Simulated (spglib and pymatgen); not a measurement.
## Ba3NaRu2O9: a form to analyse

This cell was written in a non-standard basis with a shifted origin.

```cif
data_Ba6Na2O18Ru4
_chemical_formula_sum 'Ba6 Na2 O18 Ru4'
_space_group_name_H-M_alt 'P 1'
_space_group_IT_number 1
_cell_length_a 5.94960
_cell_length_b 14.72320
_cell_length_c 15.87987
_cell_angle_alpha 157.997
_cell_angle_beta 100.797
_cell_angle_gamma 90.000
loop_
_space_group_symop_operation_xyz
  'x, y, z'
loop_
_atom_site_label
_atom_site_type_symbol
_atom_site_fract_x
_atom_site_fract_y
_atom_site_fract_z
_atom_site_occupancy
Ba1 Ba 0.11105 0.38923 0.84714 1
Ba2 Ba 0.77771 0.53806 0.18047 1
Ba3 Ba 0.11105 0.70473 0.84714 1
Ba4 Ba 0.44438 0.71364 0.51381 1
Ba5 Ba 0.44438 0.21364 0.51381 1
Ba6 Ba 0.77771 0.22256 0.18047 1
Na1 Na 0.44438 0.46364 0.51381 1
Na2 Na 0.44438 0.96364 0.51381 1
O1 O 0.26716 0.05080 0.69103 1
O2 O 0.96154 0.19648 0.99665 1
O3 O 0.47870 0.73080 0.03097 1
O4 O 0.62161 0.40816 0.86826 1
O5 O 0.62161 0.19635 0.33658 1
O6 O 0.79883 0.73094 0.69103 1
O7 O 0.92722 0.17932 0.47949 1
O8 O 0.41006 0.19648 0.99665 1
O9 O 0.79883 0.05080 0.69103 1
O10 O 0.26716 0.19926 0.15936 1
O11 O 0.26716 0.51912 0.15936 1
O12 O 0.92722 0.73080 0.03097 1
O13 O 0.08993 0.87649 0.33658 1
O14 O 0.26716 0.73094 0.69103 1
O15 O 0.62161 0.87649 0.33658 1
O16 O 0.62161 0.72802 0.86826 1
O17 O 0.08993 0.19635 0.33658 1
O18 O 0.96154 0.74796 0.54813 1
Ru1 Ru 0.77771 0.78543 0.18047 1
Ru2 Ru 0.11105 0.14186 0.84714 1
Ru3 Ru 0.11105 0.95210 0.84714 1
Ru4 Ru 0.77771 0.97519 0.18047 1
```

**Question.** Find the space group, the conventional cell and the occupied Wyckoff positions.

**Answer.** Hexagonal, point group 6/mmm, Pearson symbol hP30; the primitive cell holds 30 atoms. Sites, in one of the equivalent choices of origin:

Space group P6₃/mmc (No. 194); a = b = 5.950 Å, c = 14.723 Å, α = β = 90.00°, γ = 120.00°

```json
[
 {"atom": "Na", "site": "2a", "symmetry": "-3m.", "x": "0.0000", "y": "0.0000", "z": "0.0000"},
 {"atom": "Ba", "site": "4f", "symmetry": "3m.", "x": "0.6667", "y": "0.3333", "z": "0.0922"},
 {"atom": "Ba", "site": "2b", "symmetry": "-6m2", "x": "0.0000", "y": "0.0000", "z": "0.2500"},
 {"atom": "Ru", "site": "4f", "symmetry": "3m.", "x": "0.3333", "y": "0.6667", "z": "0.1551"},
 {"atom": "O", "site": "12k", "symmetry": ".m.", "x": "0.1772", "y": "0.3544", "z": "0.0901"},
 {"atom": "O", "site": "6h", "symmetry": "mm2", "x": "0.0343", "y": "0.5172", "z": "0.2500"}
]
```

Structure: Materials Project mp-542123, relaxed with DFT. Worked out with spglib and pymatgen to 0.01 Å.
